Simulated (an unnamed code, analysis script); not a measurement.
# Collinear and non-collinear states of a zigzag Fe chain, bond 2.202 Å, part 2 of 2

Do the moments of a zigzag Fe chain, bond 2.202 Å prefer to cant? Several patterns are started on spinors.

unnamed code; PBE, PAW set soft_1.

So far, largest spin moment in the atom's sphere (μB): step 2 (the collinear state) 2.81; step 4 (start: ferro) 2.79; step 5 (start: random 1) 2.79.

## 6. Start: collinear ++--

Level of this step: unnamed-code DFT on spinors from a typed pattern of moment directions; PBE, PAW set soft_1; PAW set soft_1 (unnamed code).

input.yaml

```yaml
crystal:
  lattice:
    - [12.0, 0.0, 0.0]
    - [0.0, 12.0, 0.0]
    - [0.0, 0.0, 5.2848]
  atoms:
    - { symbol: Fe, position: [0.4266, 0.5, 0.0], spin: 2.79, spin_axis: [0.0, 0.0, 1.0] }
    - { symbol: Fe, position: [0.4266, 0.5, 0.5], spin: 2.79, spin_axis: [0.0, 0.0, 1.0] }
    - { symbol: Fe, position: [0.5734, 0.5, 0.25], spin: 2.79, spin_axis: [0.0, 0.0, -1.0] }
    - { symbol: Fe, position: [0.5734, 0.5, 0.75], spin: 2.79, spin_axis: [0.0, 0.0, -1.0] }
kpoints:
  mp_grid: { grid: [1, 1, 20] }
hamiltonian:
  xc: pbe
  pseudopotentials: { kind: paw, paw: { folder: soft_1 } }
scf:
  occupations: { method: fermi_dirac, width: 0.05 }
  max_iter: 120
  convergence: { dr2_threshold: 1.0e-08 }
  lower_state_search: "off"
basis:
  ecutwfc: 420.0
magnetization:
  noncollinear: true
```

Command:

```
dft run input.yaml --threads 2 --pin off --max-ram 8192MiB --backend cpu --events-out ev --progress --plain --runs-dir out
```

Numbers of over 12 decimals in the logs are rounded to 6 here.

The log of the run:

```text
[...]
Crystal: 4 atoms, lattice volume = 761.011 Å³
Basis set: ecut = 420 eV, 14833 PW (Γ)
Bands: 78, of which v1, the nominal top of the filled ones, is band 64 counted from 1 (63 counted from 0)
Symmetry: 16 space group operations + 16 with time reversal
[...]
k-points: 11 of 20
[...]
Starting moments: Σ|m| = 11.16 μB on 4 of 4 sites
[...]
site 1: m = (+0.0000, +0.0000, +2.4377) μB, |m| = 2.4377 μB  (R = 0.91 Å)
  site 2: m = (+0.0000, +0.0000, -2.4377) μB, |m| = 2.4377 μB  (R = 0.91 Å)
  site 3: m = (+0.0000, +0.0000, -2.4377) μB, |m| = 2.4377 μB  (R = 0.91 Å)
Free energy (F): -17910.676451 eV
[...]
Internal energy: -17910.624418 eV  (E = F + TS)
E sigma→0 (E₀):  -17910.650435 eV
Entropy (-TS):   -0.052033 eV (-13.008 meV/atom)
Fermi energy:    -2.460260 eV
[...]
[key lines of the parts left out:]
SCF converged after 20 iterations
Magnetization: |M| = 0.0000 μB,  M = (+0.0000, +0.0000, +0.0000) μB
```

It took 2.5 min on 2 threads of Arm Neoverse V1, shared host; peak memory 2.2 GiB; 4.9 min of CPU time.

It ends antiferromagnetic; the largest site carries 2.44 μB.

Spin moment in the atom's sphere by atom:

```csv
atom,x (μB),y (μB),z (μB),size
Fe1,0.00,0.00,2.44,2.44
Fe2,0.00,0.00,2.44,2.44
Fe3,0.00,0.00,-2.44,2.44
Fe4,0.00,0.00,-2.44,2.44
```

## 7. Start: collinear +-+-

input.yaml, the sections that differ from step 6:

```yaml
crystal:
  lattice:
    - [12.0, 0.0, 0.0]
    - [0.0, 12.0, 0.0]
    - [0.0, 0.0, 5.2848]
  atoms:
    - { symbol: Fe, position: [0.4266, 0.5, 0.0], spin: 2.79, spin_axis: [0.0, 0.0, 1.0] }
    - { symbol: Fe, position: [0.4266, 0.5, 0.5], spin: 2.79, spin_axis: [0.0, 0.0, -1.0] }
    - { symbol: Fe, position: [0.5734, 0.5, 0.25], spin: 2.79, spin_axis: [0.0, 0.0, 1.0] }
    - { symbol: Fe, position: [0.5734, 0.5, 0.75], spin: 2.79, spin_axis: [0.0, 0.0, -1.0] }
# kpoints, hamiltonian, scf, basis, magnetization: as in step 6
```

The log of the run:

```text
[...]
Crystal: 4 atoms, lattice volume = 761.011 Å³
Basis set: ecut = 420 eV, 14833 PW (Γ)
Bands: 78, of which v1, the nominal top of the filled ones, is band 64 counted from 1 (63 counted from 0)
Symmetry: 8 space group operations + 8 with time reversal
[...]
k-points: 11 of 20
[...]
Starting moments: Σ|m| = 11.16 μB on 4 of 4 sites
[...]
site 1: m = (+0.0000, +0.0000, -2.6057) μB, |m| = 2.6057 μB  (R = 0.91 Å)
  site 2: m = (+0.0000, +0.0000, +2.6057) μB, |m| = 2.6057 μB  (R = 0.91 Å)
  site 3: m = (+0.0000, +0.0000, -2.6057) μB, |m| = 2.6057 μB  (R = 0.91 Å)
Free energy (F): -17911.529046 eV
[...]
Internal energy: -17911.452570 eV  (E = F + TS)
E sigma→0 (E₀):  -17911.490808 eV
Entropy (-TS):   -0.076476 eV (-19.119 meV/atom)
Fermi energy:    -2.404010 eV
[...]
[key lines of the parts left out:]
SCF converged after 23 iterations
Magnetization: |M| = 0.0000 μB,  M = (+0.0000, +0.0000, +0.0000) μB
```

Wall time 2.8 min (2 threads); peak memory 2.2 GiB; 5.5 min of CPU time.

It ends antiferromagnetic; the largest site carries 2.61 μB.

Spin moment in the atom's sphere by atom:

```
atom  x (μB)  y (μB)  z (μB)  size
 Fe1    0.00    0.00    2.61  2.61
 Fe2    0.00    0.00   -2.61  2.61
 Fe3    0.00    0.00    2.61  2.61
 Fe4    0.00    0.00   -2.61  2.61
```

Between step 6 and this run (other starting moments and pattern collinear +-+-) the value for the largest spin moment in the atom's sphere moves from 2.44 μB to 2.61 μB (+7 %).

## 8. Start: tetrahedral

input.yaml, the sections that differ from step 7:

```yaml
crystal:
  lattice:
    - [12.0, 0.0, 0.0]
    - [0.0, 12.0, 0.0]
    - [0.0, 0.0, 5.2848]
  atoms:
    - { symbol: Fe, position: [0.4266, 0.5, 0.0], spin: 2.79, spin_axis: [0.57735, 0.57735, 0.57735] }
    - { symbol: Fe, position: [0.4266, 0.5, 0.5], spin: 2.79, spin_axis: [0.57735, -0.57735, -0.57735] }
    - { symbol: Fe, position: [0.5734, 0.5, 0.25], spin: 2.79, spin_axis: [-0.57735, 0.57735, -0.57735] }
    - { symbol: Fe, position: [0.5734, 0.5, 0.75], spin: 2.79, spin_axis: [-0.57735, -0.57735, 0.57735] }
# kpoints, hamiltonian, scf, basis, magnetization: as in step 7
```

The log of the run:

```text
[...]
Crystal: 4 atoms, lattice volume = 761.011 Å³
Basis set: ecut = 420 eV, 14833 PW (Γ)
Bands: 78, of which v1, the nominal top of the filled ones, is band 64 counted from 1 (63 counted from 0)
Symmetry: 8 space group operations + 8 with time reversal
[...]
k-points: 11 of 20
[...]
Starting moments: Σ|m| = 11.16 μB on 4 of 4 sites
[...]
site 1: m = (+0.0001, -1.7708, -1.7708) μB, |m| = 2.5043 μB  (R = 0.91 Å)
  site 2: m = (-0.0001, +1.7708, -1.7708) μB, |m| = 2.5043 μB  (R = 0.91 Å)
  site 3: m = (-0.0001, -1.7708, +1.7708) μB, |m| = 2.5043 μB  (R = 0.91 Å)
Free energy (F): -17911.547173 eV
[...]
Internal energy: -17911.473612 eV  (E = F + TS)
E sigma→0 (E₀):  -17911.510392 eV
Entropy (-TS):   -0.073561 eV (-18.390 meV/atom)
Fermi energy:    -2.298188 eV
[...]
[key lines of the parts left out:]
SCF converged after 32 iterations
Magnetization: |M| = 0.0000 μB,  M = (-0.0000, +0.0000, -0.0000) μB
```

Wall time 5.1 min (2 threads); peak memory 2.2 GiB.

It ends coplanar compensated; the largest site carries 2.50 μB.

## 9. Start: random 2

input.yaml, the sections that differ from step 8:

```yaml
crystal:
  lattice:
    - [12.0, 0.0, 0.0]
    - [0.0, 12.0, 0.0]
    - [0.0, 0.0, 5.2848]
  atoms:
    - { symbol: Fe, position: [0.4266, 0.5, 0.0], spin: 2.79, spin_axis: [0.018882, -0.836511, 0.547624] }
    - { symbol: Fe, position: [0.4266, 0.5, 0.5], spin: 2.79, spin_axis: [0.90612, -0.143107, 0.398079] }
    - { symbol: Fe, position: [0.5734, 0.5, 0.25], spin: 2.79, spin_axis: [-0.115115, -0.556494, 0.822838] }
    - { symbol: Fe, position: [0.5734, 0.5, 0.75], spin: 2.79, spin_axis: [0.618384, -0.388015, -0.683407] }
# kpoints, hamiltonian, scf, basis, magnetization: as in step 8
```

The log of the run:

```text
[...]
Crystal: 4 atoms, lattice volume = 761.011 Å³
Basis set: ecut = 420 eV, 14833 PW (Γ)
Bands: 78, of which v1, the nominal top of the filled ones, is band 64 counted from 1 (63 counted from 0)
Symmetry: 2 space group operations
[...]
k-points: 20
[...]
Starting moments: Σ|m| = 11.16 μB on 4 of 4 sites
[...]
site 1: m = (+1.5967, -2.0202, +1.0741) μB, |m| = 2.7900 μB  (R = 0.91 Å)
  site 2: m = (+1.5967, -2.0201, +1.0741) μB, |m| = 2.7900 μB  (R = 0.91 Å)
  site 3: m = (+1.5967, -2.0202, +1.0741) μB, |m| = 2.7900 μB  (R = 0.91 Å)
Free energy (F): -17912.821152 eV
[...]
Internal energy: -17912.788832 eV  (E = F + TS)
E sigma→0 (E₀):  -17912.804992 eV
Entropy (-TS):   -0.032320 eV (-8.080 meV/atom)
Fermi energy:    -2.535389 eV
[...]
[key lines of the parts left out:]
SCF converged after 42 iterations
Magnetization: |M| = 12.8183 μB,  M = (+7.3359, -9.2813, +4.9346) μB
```

Run time: 10 min. Hardware: 2 threads; peak memory 2.7 GiB; 20 min of CPU time.

It ends ferromagnetic; the largest site carries 2.79 μB.

## 10. Start: 90 degrees in a plane

input.yaml, the sections that differ from step 9:

```yaml
crystal:
  lattice:
    - [12.0, 0.0, 0.0]
    - [0.0, 12.0, 0.0]
    - [0.0, 0.0, 5.2848]
  atoms:
    - { symbol: Fe, position: [0.4266, 0.5, 0.0], spin: 2.79, spin_axis: [1.0, 0.0, 0.0] }
    - { symbol: Fe, position: [0.4266, 0.5, 0.5], spin: 2.79, spin_axis: [0.0, 1.0, 0.0] }
    - { symbol: Fe, position: [0.5734, 0.5, 0.25], spin: 2.79, spin_axis: [-1.0, 0.0, 0.0] }
    - { symbol: Fe, position: [0.5734, 0.5, 0.75], spin: 2.79, spin_axis: [0.0, -1.0, 0.0] }
# kpoints, hamiltonian, scf, basis, magnetization: as in step 9
```

The log of the run:

```text
[...]
Crystal: 4 atoms, lattice volume = 761.011 Å³
Basis set: ecut = 420 eV, 14833 PW (Γ)
Bands: 78, of which v1, the nominal top of the filled ones, is band 64 counted from 1 (63 counted from 0)
Symmetry: 8 space group operations + 8 with time reversal
[...]
k-points: 11 of 20
[...]
Starting moments: Σ|m| = 11.16 μB on 4 of 4 sites
[...]
site 1: m = (-1.8424, +1.8426, -0.0000) μB, |m| = 2.6057 μB  (R = 0.91 Å)
  site 2: m = (-1.8426, +1.8424, +0.0000) μB, |m| = 2.6057 μB  (R = 0.91 Å)
  site 3: m = (+1.8424, -1.8426, -0.0000) μB, |m| = 2.6057 μB  (R = 0.91 Å)
Free energy (F): -17911.529045 eV
[...]
Internal energy: -17911.452573 eV  (E = F + TS)
E sigma→0 (E₀):  -17911.490809 eV
Entropy (-TS):   -0.076472 eV (-19.118 meV/atom)
Fermi energy:    -2.404020 eV
[...]
[key lines of the parts left out:]
SCF converged after 33 iterations
Magnetization: |M| = 0.0000 μB,  M = (+0.0000, +0.0000, -0.0000) μB
```

It took 5.2 min on 2 threads; peak memory 2.2 GiB.

It ends antiferromagnetic; the largest site carries 2.61 μB.

Between step 6 and this run (other starting moments and pattern 90 degrees in a plane) the value for the largest spin moment in the atom's sphere moves from 2.44 μB to 2.61 μB (+7 %).

## 11. Ranking

The last two columns average e·e over the pairs of the two nearest shells of magnetic atoms: 1 is parallel, −1 opposed.

The states reached:

```
                start           final state  energy (meV/magnetic atom)  net moment (μB/cell)  mean moment (μB)  least moment (μB)  typed angles to the first (deg)  final angles to the first (deg)  triple product of the first three  mean cosine, nearest magnetic neighbours  second shell
                ferro         ferromagnetic                           0                 12.82              2.79               2.79                            0 0 0                            0 0 0                                  0                                         1             1
             random 1         ferromagnetic                           0                 12.82              2.79               2.79                       160 121 65                            0 0 0                                  0                                         1             1
       collinear ++--     antiferromagnetic                       536.2                     0             2.438              2.438                        0 180 180                        0 180 180                                  0                                        -1             1
       collinear +-+-     antiferromagnetic                         323                     0             2.606              2.606                        180 0 180                        180 0 180                                  0                                         0            -1
          tetrahedral  coplanar compensated                       318.5                     0             2.504              2.504                      109 109 109                        180 90 90                            1.00e-4                                         0            -1
             random 2         ferromagnetic                           0                 12.82              2.79               2.79                         69 24 92                            0 0 0                                  0                                         1             1
90 degrees in a plane     antiferromagnetic                         323                     0             2.606              2.606                        90 180 90                        180 180 0                                  0                                         0            -1
```

## 12. What came out

```yaml
lowest_state_found: ferromagnetic
mean_cosine_between_nearest_magnetic_neighbours_there: 1.0
net_moment_of_the_lowest_state: 12.8 μB a cell
mean_moment_in_the_lowest_state: 2.79 μB
```

**Reading.** The lowest state found is ferromagnetic, reached from the start «ferro», 318 meV a magnetic atom under the next one (coplanar compensated). 3 of the 7 converged starts end within 0.1 meV of the lowest. 4 starts left the typed angles, so their energies belong to the state reached. Without spin–orbit coupling only the angles between moments count. Only the listed patterns were tried. The 7 spinor runs took 41 min of wall time, added up. Energies are free energies at a smearing of 0.05 eV, and with partly filled levels differences shift, at times strongly, as the smearing goes to zero. The cell was taken as built, with atoms unrelaxed. In doubt: the program's search for lower states was switched off, so a lower magnetic state than those reached may exist.

[Logs and program files are shortened in this print: banners, set-up blocks, solver, clock and traceback lines can be left out without a mark of their own.]

[Logs are printed without paths, hosts, clocks, repeated set-up lines and the standing remarks that a program may print on its own settings, such as how far it seeks lower states.]

[Hosts, paths, dates, database ids (printed as entryN), source tags and the programs' standing remarks are cut or masked in the printed files.]
